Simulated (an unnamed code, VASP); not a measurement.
# TlSbCl2 (honeycomb TlSb sheet capped with Cl on both sides) in two plane-wave programs, part 2 of 2

Aim: how closely do two programs agree when they are given the same cell, functional and k mesh? Of the first pair: The structure shown is the start of the unnamed-code relaxation below; VASP solves that cell, so the two are compared at the walk's first step.

VASP 6.6.1 and the unnamed code.

So far. Step 4 (Comparison): The forces differ by 5.6 meV/Å r.m.s., which is 2.6 % of the r.m.s. force of 0.220 eV/Å (both taken over all components). Where the cell holds vacuum, a pressure given here is an average over it and none of the material. Step 5 (unnamed code: relaxation, PBE): This is the run of step 2 again, met here at its other cell.

### 7. Side by side

What differs besides the data sets and the points named for the pairs above, as far as they apply: the data sets hold 42 valence electrons in the unnamed code (on its default PAW (the set named soft_2) files) and 32 in VASP; the cutoff is 420 eV in the unnamed code and 500 eV in VASP; the unnamed code's pressure holds a Pulay correction, VASP's none. Total energies have different zeros and are not compared.

Compared:

| quantity | unnamed code | VASP | difference |
| --- | --- | --- | --- |
| pressure (GPa) | 0.03 | 0.00 | +0.03 |

The largest component of a force difference here is 13 meV/Å. Where the cell holds vacuum, a pressure given here is an average over it and none of the material.

### 8. The unnamed code: relaxation, PBE

This run makes the geometry at which the two programs are then compared.

The structure compared here is the end of the unnamed-code relaxation.

The input, input.yaml:

```yaml
crystal:
  lattice:
    - [5.0652704864, 2.896e-07, 0.0]
    - [-2.532635494, 4.3866527735, 0.0]
    - [0.0, 0.0, 18.48]
  atoms:
    - { symbol: Tl, position: [0.3333333333, 0.6666666667, 0.5164015773] }
    - { symbol: Sb, position: [0.6666666667, 0.3333333333, 0.4809792974] }
    - { symbol: Cl, position: [0.3333333333, 0.6666666667, 0.6496811446] }
    - { symbol: Cl, position: [0.6666666667, 0.3333333333, 0.3529379907] }
kpoints:
  mp_grid: { grid: [6, 6, 1] }
scf:
  occupations: { method: fermi_dirac, width: 0.05 }
  max_iter: 100
hamiltonian:
  xc: pbe
relax:
  adjacent_minimum: "off"
  f_tol: 0.01
  max_steps: 60
  cell: { fix: [c, alpha, beta] }
```

Started as:

```bash
$ dft run input.yaml --threads 4 --pin off --max-ram 10240MiB --backend cpu --events-out ev --progress --plain --runs-dir out
```

Numbers of over 12 decimals in the logs are rounded to 6 here.

The program printed:

```text
[...]
Crystal: 4 atoms, lattice volume = 410.618 Å³
Basis set: ecut = 420 eV, 8107 PW (Γ), exchange–correlation on 72×72×250 points (8 copies of the dense FFT grid, shifted against one another)
Bands: 26, of which v1, the nominal top of the filled ones, is band 21 counted from 1 (20 counted from 0)
Symmetry: 6 space group operations
[...]
k-points: 7 of 36 (time reversal used)
[...]
--- Relaxed structure (3 steps of the walk, 2 accepted, 1 SCFs on fresh bases) ---
[...]
cell:  # Å, volume = 409.8405 Å³
    - [5.060473, 2.8932516275748053e-7, 0]
    - [-2.530237, 4.382498, 0]
    - [0, 0, 18.48]
  atoms:
    - { symbol: Tl, position: [0.333333, 0.666667, 0.516857] }
    - { symbol: Sb, position: [0.666667, 0.333333, 0.480522] }
    - { symbol: Cl, position: [0.333333, 0.666667, 0.650126] }
    - { symbol: Cl, position: [0.666667, 0.333333, 0.352495] }
[key lines of the parts left out:]
SCF converged after 6 iterations
Free energy (F): -20089.132555 eV
Fermi energy:    -3.173691 eV
P = ⅓ Tr σ = -0.0164 GPa (-0.164 kbar)
```

Run time: 6.9 s. Hardware: 4 threads of Arm Neoverse V1, shared host; peak memory 0.69 GiB.

### 9. VASP: single point, PBE, cell relaxed in part, pair 3

The same cell, functional, mesh and smearing now go to VASP, with its own data sets.

The input, INCAR:

```
SYSTEM = TlSbCl2
PREC = Accurate
ENCUT = 500
EDIFF = 1E-06
NELM = 120
ISMEAR = -1
SIGMA = 0.05
LREAL = .FALSE.
ALGO = Normal
GGA = PE
NBANDS = 22
LORBIT = 11
LWAVE = .FALSE.
LCHARG = .FALSE.
ISIF = 2
LASPH = .TRUE.
GGA_COMPAT = .FALSE.
```

The input, POSCAR:

```
TlSbCl2
1.0
    5.0604730803      0.0000002893      0.0000000000
   -2.5302367907      4.3824980980      0.0000000000
    0.0000000000      0.0000000000     18.4800000000
Tl Sb Cl
1 1 2
Direct
    0.3333333333      0.6666666667      0.5168565683
    0.6666666666      0.3333333334      0.4805222492
    0.3333333333      0.6666666667      0.6501257139
    0.6666666666      0.3333333334      0.3524954786
```

The input, KPOINTS:

```
Automatic mesh
0
Gamma
6 6 1
0 0 0
```

PAW data sets: Tl_d, Sb and Cl (PBE family, release 64).

Started as:

```bash
$ mpirun -np 1 vasp_std
```

The program printed:

```text
[... set-up lines as in an earlier step ...]
 entering main loop
       N       E                     dE             d eps       ncg     rms          rms(c)
DAV:   1     0.248659496065E+03    0.24866E+03   -0.10729E+04   308   0.101E+03
DAV:   2     0.223676914952E+02   -0.22629E+03   -0.21740E+03   428   0.223E+02
DAV:   3    -0.112453455019E+02   -0.33613E+02   -0.33001E+02   356   0.797E+01
DAV:   4    -0.124853060362E+02   -0.12400E+01   -0.12367E+01   386   0.177E+01
[...]
DAV:  19    -0.115350054230E+02   -0.52244E-05   -0.62851E-07   282   0.297E-03    0.807E-04
DAV:  20    -0.115350074875E+02   -0.20644E-05   -0.21929E-07   268   0.193E-03    0.677E-04
DAV:  21    -0.115350084468E+02   -0.95934E-06   -0.17122E-07   256   0.147E-03
   1 F= -.11535008E+02 E0= -.11532274E+02  d E =-.546797E-02
```

From OUTCAR (step 9):

```text
  Total       -0.1256460     -0.1256460     -0.1164877      0.0000000     -0.0000000      0.0000000
  in kB       -0.4911842     -0.4911842     -0.4553819      0.0000000     -0.0000000      0.0000000
  external PRESSURE =      -0.4792501 kB  Pullay stress =       0.0000000 kB

 POSITION                                       TOTAL-FORCE (eV/Angst)
 -----------------------------------------------------------------------------------
     -0.00000      2.92167      9.55151         0.000000     -0.000000      0.009269
      2.53024      1.46083      8.88005         0.000000     -0.000000      0.001250
     -0.00000      2.92167     12.01432        -0.000000     -0.000000     -0.015813
      2.53024      1.46083      6.51412         0.000000      0.000000      0.005293
 -----------------------------------------------------------------------------------
    total drift:                                0.000001     -0.000000      0.000224

  FREE ENERGIE OF THE ION-ELECTRON SYSTEM (eV)
  ---------------------------------------------------
  free  energy   TOTEN  =       -11.5350084468 eV

  energy  without entropy=      -11.5295404792  energy(sigma->0) =      -11.53227446

[... 3 further parts left out ...]
[key lines of the parts left out:]
E-fermi :  -3.7878
```

### 10. Side by side

What differs besides the data sets and the points named for the pairs above, as far as they apply: the data sets hold 42 valence electrons in the unnamed code (on its default PAW (the set named soft_2) files) and 32 in VASP. Total energies have different zeros and are not compared.

Both answers:

| quantity | unnamed code | VASP | difference |
| --- | --- | --- | --- |
| pressure (GPa) | -0.02 | -0.05 | +0.03 |

The largest component of a force difference here is 13 meV/Å. Where the cell holds vacuum, a pressure given here is an average over it and none of the material.

### 11. Summary of results

```json
{"r.m.s. force difference (single point, PBE, start cell, pair 1)": "2.6 % of the r.m.s. force", "difference in pressure (single point, PBE, cell relaxed in part, pair 2)": "0.031 GPa", "difference in pressure (single point, PBE, cell relaxed in part, pair 3)": "0.032 GPa"}
```

In words: The r.m.s. force difference is 2.6 % of the r.m.s. force (single point, PBE, start cell, pair 1), within the 3 % picked in this series as the mark of a large difference. The data sets hold unlike numbers of valence electrons (42 in the unnamed code and 32 in VASP), so part of the differences may come from the potentials. 1 further pair of this series is not shown here. How closely two codes agree says nothing of how well the functional describes the real material.

[Lines on the potential files, build, host, timing and source positions are cut from VASP's logs without a mark.]

[Logs are printed without paths, hosts, clocks, repeated set-up lines and the standing remarks that a program may print on its own settings, such as how far it seeks lower states.]

[Hosts, paths, dates, database ids (printed as entryN), source tags and the programs' standing remarks are cut or masked in the printed files.]

[VASP runs that did not converge can be left out without a line of their own.]
